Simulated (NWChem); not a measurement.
Molecule: CH6FNSi; SMILES N(C)[SiH2]F

```xyz
10

Si    -0.5057    -0.6630    -0.1545
F      0.7528    -1.6657     0.1217
N     -0.2861     0.9255     0.4326
C      0.5011     1.9646    -0.1905
H     -0.6524    -0.6056    -1.6333
H     -1.6685    -1.2557     0.5572
H     -0.5224     1.1099     1.4016
H     -0.0015     2.9448    -0.1313
H      1.5098     2.0758     0.2478
H      0.6360     1.7384    -1.2597
```
Atoms are numbered in this order, from 1.

Results from NWChem. Pople sets run with spherical d functions. Coordinates come from a PBE0/def2-SVP optimisation. Level M06-2X/6-31G*: energy and gradient on several grids; changes count from the extra-fine grid, which is no exact limit either.

### Question
Which is the coarsest grid (xcoarse; coarse; medium; fine; xfine) from which on the energy stays within 100 μHa and each gradient component within 200 μHa/bohr of xfine?

### Answer
fine.
```csv
grid,size of the energy change (μHa),largest change of a gradient component (μHa/bohr),"time, medium = 1 (rough)"
xcoarse,10000,3000,about 1
coarse,2000,600,about 1
medium,20,400,about 1
fine,< 10,100,about 1
xfine,< 10,< 30,2
```
